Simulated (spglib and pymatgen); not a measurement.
# DyNiAs structure problem

DyNiAs: hexagonal, a = 4.0310 Å, b = 4.0310 Å, c = 15.3188 Å, α = 90.00°, β = 90.00°, γ = 120.00°.

Compute d for (031) and (3 -2 0) and their interplanar angle.

d(031) = 1.160 Å, d(3 -2 0) = 1.319 Å, angle between normals 100.9°; both lie in the zone [2 3 -9].

Compute d for (103) and (3 -1 -2) and their interplanar angle.

d(103) = 2.882 Å, d(3 -1 -2) = 1.300 Å, angle between normals 47.7°; both lie in the zone [3 11 -1].

Give the spacings of the planes (112) and (3 -1 0) and the angle between them.

d(112) = 1.949 Å, d(3 -1 0) = 1.319 Å, angle between normals 50.7°; both lie in the zone [1 3 -2].

Coordinates from mp-1212806 of the Materials Project (computed, not measured). Analysis: spglib and pymatgen, 0.01 Å.
